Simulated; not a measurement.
This triplet lies 0.64 eV below the relaxed singlet at the level frozen-core CCSD(T)/cc-pVTZ // B3LYP-D3(BJ)/def2-TZVP.

Species: C$_{2}$H$_{6}$Si, SMILES `C[C][SiH3]` (lower triplet) (charge 0, multiplicity 3).

Q: Give a relaxed geometry from B3LYP-D3(BJ)/def2-TZVP.

A: the end point of this relaxation (outside a Z-matrix the atoms follow the SMILES, hydrogens last).
Z-matrix (Å, degrees):
```
C
C 1 1.4527
H 2 1.0972 1 111.70
H 2 1.0990 3 106.97 1 -122.74
H 2 1.0990 3 106.96 4 -114.51
Si 1 1.8000 2 158.99 3 -179.09
H 6 1.4829 1 109.85 2 178.89
H 6 1.4882 7 108.15 1 -121.77
H 6 1.4883 7 108.15 8 -116.47
```
